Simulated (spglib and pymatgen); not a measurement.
```cif
data_Er3Ga3Mg3
_chemical_formula_sum 'Er3 Mg3 Ga3'
_space_group_name_H-M_alt 'P-62m'
_space_group_IT_number 189
_space_group_name_Hall 'P -6 -2'
_cell_length_a 7.17887
_cell_length_b 7.17887
_cell_length_c 4.38747
_cell_angle_alpha 90.000
_cell_angle_beta 90.000
_cell_angle_gamma 120.000
loop_
_atom_site_label
_atom_site_type_symbol
_atom_site_symmetry_multiplicity
_atom_site_Wyckoff_symbol
_atom_site_fract_x
_atom_site_fract_y
_atom_site_fract_z
_atom_site_occupancy
Er1 Er 3 f 0.00000 0.42621 0.00000 1
Mg1 Mg 3 g 0.24456 0.24456 0.50000 1
Ga1 Ga 2 d 0.33333 0.66667 0.50000 1
Ga2 Ga 1 a 0.00000 0.00000 0.00000 1
```

Task: Do the factor-group analysis of the Γ-point phonons.

Result: Point group -6m2, 9 atoms in the primitive cell, 27 modes. Γ = 2A1' + 2A2' + 7E' + A1'' + 4A2'' + 2E''. Acoustic: E' + A2''. IR active: 6E' + 3A2''. Raman active: 2A1' + 6E' + 2E''. Silent: 2A2' + A1''. (Labels as in phonopy's character tables, standard setting.)

Task: Can this crystal be polar, piezoelectric or chiral, and how many independent tensor components has it?

Result: 
```
Item                                                                                    Value
------------------------  -------------------------------------------------------------------
Point group                                                                              -6m2
Centre of inversion                                                                        no
Chiral (Sohncke) group                                                                     no
Spontaneous polarisation                                                            forbidden
Dielectric tensor                                       2 independent; non-zero ε11, ε22, ε33
Piezoelectric tensor                                    1 independent; non-zero d11, d12, d26
Elastic tensor            5 independent; non-zero C11, C12, C13, C22, C23, C33, C44, C55, C66
```

(Cartesian frame: a along x, b in the xy plane; Voigt indices.)

Structure: Materials Project mp-1207050, relaxed with DFT. Worked out with spglib and pymatgen to 0.01 Å.
